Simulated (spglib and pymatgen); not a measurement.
## Tb(NbSn)₆ in P6/mmm

Space group P6/mmm (No. 191); a = b = 5.803 Å, c = 9.587 Å, α = β = 90.00°, γ = 120.00°

```tsv
atom	site	symmetry	x	y	z
Tb	1a	6/mmm	0.0000	0.0000	0.0000
Nb	6i	2mm	0.5000	0.5000	0.2499
Sn	2d	-6m2	0.3333	0.6667	0.5000
Sn	2c	-6m2	0.3333	0.6667	0.0000
Sn	2e	6mm	0.0000	0.0000	0.3291
```

The cell is strained by +2 % along [111]; perpendicular directions and fractional coordinates are kept.

### Question
Give the symmetry of the changed crystal and its independent sites.

### Answer
Monoclinic, point group 2/m (order 4, from 24), Pearson symbol mS26. (No energy is implied.) Sites in one of the equivalent settings:

Space group C2/m (No. 12); a = 5.834 Å, b = 10.050 Å, c = 9.728 Å, α = 90.00°, β = 91.01°, γ = 90.00°

| atom | site | symmetry | x | y | z |
|---|---|---|---|---|---|
| Tb | 2a | 2/m | 0.0000 | 0.0000 | 0.0000 |
| Nb | 4i | m | 0.0000 | 0.5000 | 0.2498 |
| Nb | 8j | 1 | 0.2500 | 0.2500 | 0.2498 |
| Sn | 4h | 2 | 0.5000 | 0.1667 | 0.5000 |
| Sn | 4g | 2 | 0.0000 | 0.3333 | 0.0000 |
| Sn | 4i | m | 0.0000 | 0.0000 | 0.3291 |

Structure: Materials Project mp-1104137, relaxed with DFT. Worked out with spglib and pymatgen to 0.01 Å.
